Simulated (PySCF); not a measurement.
Gas-phase reaction: 2 GaBr + 6 Cl → 2 GaCl₃ + Br₂

Energies from PySCF (xtb for GFN2), thermal terms from the rigid-rotor harmonic-oscillator model, ideal gas at 1 bar. † marks an energy on the PBE0/def2-TZVP geometry and frequencies; other levels use their own. Open shells (unrestricted): Cl (multiplicity 2); the rest are closed-shell singlets. GFN2 has no spin-polarisation term. Spin-orbit splitting is ignored; it lowers the true energy and changes the entropy of Cl. Br, Ga: all electrons, no relativistic terms.

HF/def2-TZVP† gives ΔH°(298 K) = -1097 kJ.

Problem. What do PBE0/def2-SVP†, GFN2-xTB, PBE0/def2-TZVP give?

Solution. PBE0/def2-SVP†: -1545 kJ; GFN2-xTB: -1637 kJ; PBE0/def2-TZVP: -1550 kJ. For scale, ΔH°(298 K) is -1097 kJ at this level, -1562 kJ at ωB97M-V/def2-TZVP†, and runs from -1850 to -1009 kJ over the 20 levels computed.
